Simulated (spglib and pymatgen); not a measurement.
# CsSiBiS4: one structure

Space group P2₁/c (No. 14); a = 9.4975 Å, b = 7.1273 Å, c = 13.1058 Å, α = 90.00°, β = 108.09°, γ = 90.00°

| atom | site | symmetry | x | y | z |
|---|---|---|---|---|---|
| Cs | 4e | 1 | 0.4267 | 0.2393 | 0.1048 |
| Si | 4e | 1 | 0.1760 | 0.7353 | 0.1534 |
| Bi | 4e | 1 | 0.0543 | 0.8473 | 0.3707 |
| S | 4e | 1 | 0.2091 | 0.9910 | 0.2426 |
| S | 4e | 1 | 0.0565 | 0.2060 | 0.4416 |
| S | 4e | 1 | 0.2138 | 0.5100 | 0.2642 |
| S | 4e | 1 | 0.3062 | 0.7313 | 0.0477 |

Q: Which lines does a powder of this crystal give with Cu Kα radiation (λ = 1.54184 Å)?

A: Simulated powder pattern, Cu Kα, λ = 1.54184 Å (kinematic, ideal powder, no thermal factors, no anomalous dispersion; the 30 strongest lines at most, above 1 %, up to 2θ = 90°):

```json
[
 {"2θ (°)": "9.80", "I/Imax (%)": "71", "hkl": "(100)"},
 {"2θ (°)": "14.32", "I/Imax (%)": "27", "hkl": "(011)"},
 {"2θ (°)": "18.59", "I/Imax (%)": "30", "hkl": "(111)"},
 {"2θ (°)": "18.92", "I/Imax (%)": "100", "hkl": "(012)"},
 {"2θ (°)": "19.67", "I/Imax (%)": "27", "hkl": "(200)+(102)"},
 {"2θ (°)": "20.40", "I/Imax (%)": "21", "hkl": "(-2 0 2)"},
 {"2θ (°)": "23.33", "I/Imax (%)": "47", "hkl": "(210)+(112)"},
 {"2θ (°)": "23.95", "I/Imax (%)": "45", "hkl": "(-2 1 2)"},
 {"2θ (°)": "24.11", "I/Imax (%)": "14", "hkl": "(-1 1 3)"},
 {"2θ (°)": "24.99", "I/Imax (%)": "26", "hkl": "(020)"},
 {"2θ (°)": "26.01", "I/Imax (%)": "13", "hkl": "(021)"},
 {"2θ (°)": "26.17", "I/Imax (%)": "13", "hkl": "(211)"},
 {"2θ (°)": "27.04", "I/Imax (%)": "31", "hkl": "(-1 2 1)"},
 {"2θ (°)": "27.29", "I/Imax (%)": "13", "hkl": "(-2 1 3)"},
 {"2θ (°)": "27.78", "I/Imax (%)": "40", "hkl": "(202)"},
 {"2θ (°)": "28.66", "I/Imax (%)": "25", "hkl": "(004)+(-3 0 2)"},
 {"2θ (°)": "28.86", "I/Imax (%)": "13", "hkl": "(022)"},
 {"2θ (°)": "29.35", "I/Imax (%)": "49", "hkl": "(-2 0 4)"},
 {"2θ (°)": "30.53", "I/Imax (%)": "38", "hkl": "(212)"},
 {"2θ (°)": "31.40", "I/Imax (%)": "16", "hkl": "(-2 2 1)"},
 {"2θ (°)": "31.98", "I/Imax (%)": "25", "hkl": "(-2 1 4)"},
 {"2θ (°)": "32.00", "I/Imax (%)": "20", "hkl": "(220)+(122)"},
 {"2θ (°)": "32.47", "I/Imax (%)": "19", "hkl": "(-2 2 2)"},
 {"2θ (°)": "37.95", "I/Imax (%)": "27", "hkl": "(-4 0 2)"},
 {"2θ (°)": "38.08", "I/Imax (%)": "12", "hkl": "(-3 2 1)"},
 {"2θ (°)": "38.38", "I/Imax (%)": "22", "hkl": "(024)+(-3 2 2)"},
 {"2θ (°)": "40.48", "I/Imax (%)": "14", "hkl": "(131)"},
 {"2θ (°)": "41.99", "I/Imax (%)": "33", "hkl": "(410)+(214)"},
 {"2θ (°)": "43.47", "I/Imax (%)": "20", "hkl": "(-4 1 4)+(-1 1 6)"},
 {"2θ (°)": "45.50", "I/Imax (%)": "20", "hkl": "(016)"}
]
```

The structure is the DFT-relaxed one (GGA, GGA+U or r2SCAN) of Materials Project entry mp-558426. Worked out with spglib and pymatgen to 0.01 Å.
